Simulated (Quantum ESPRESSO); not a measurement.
KRb2LaCl6: field gradients at the nuclei

```
KLaRb2Cl6
1.0
    0.00000     5.77456     5.77456
    5.77456     0.00000     5.77456
    5.77456     5.77456     0.00000
K Rb La Cl
1 2 1 6
Direct
  0.50000   0.50000   0.50000
  0.75000   0.75000   0.75000
  0.25000   0.25000   0.25000
  0.00000   0.00000   0.00000
  0.76028   0.23972   0.23972
  0.23972   0.76028   0.76028
  0.23972   0.76028   0.23972
  0.76028   0.23972   0.76028
  0.23972   0.23972   0.76028
  0.76028   0.76028   0.23972
```
The cell comes from the Materials Project (a computed structure). It is KRb2LaCl6 in Fm-3m; whether this form has been observed was not checked. Stability against distortions was not tested. The run has no spin polarisation.

Principal values are ordered |Vxx| ≤ |Vyy| ≤ |Vzz|, η = (Vxx − Vyy)/Vzz, and C_Q = eQVzz/h is given by its size. Cores are frozen. Against all-electron runs on small test molecules, this scheme's |Vzz| missed by −3 to −9 % on Cl. The structure is static (0 K, no zero-point motion).

Quadrupole moments taken as inputs (sizes, barn, from the tables of PySCF and pymatgen): ³⁹K 0.0585, ⁸⁵Rb 0.276, ¹³⁹La 0.2, ³⁵Cl 0.0817.

Problem. What do the calculations give at each independent site (field gradients by a PBE PAW density (pw.x of a modified build of Quantum ESPRESSO, JTH datasets) with the all-electron reconstruction of Petrilli and co-workers, 30 Ha, k-mesh 4×4×4 through Γ)?

Solution. 
```
site                          site symmetry  Vzz (10²¹ V/m²)   η_Q  ∣C_Q∣ (MHz)
----------------------------  -------------  ---------------  ----  -----------
K (atom 1)                             m-3m                0     –      0 (³⁹K)
Rb (atoms 2, 3)                        -43m                0     –     0 (⁸⁵Rb)
La (atom 4)                            m-3m                0     –    0 (¹³⁹La)
Cl (atoms 5, 6, 7, 8, 9, 10)            4mm             1.04  0.00  2.06 (³⁵Cl)
```
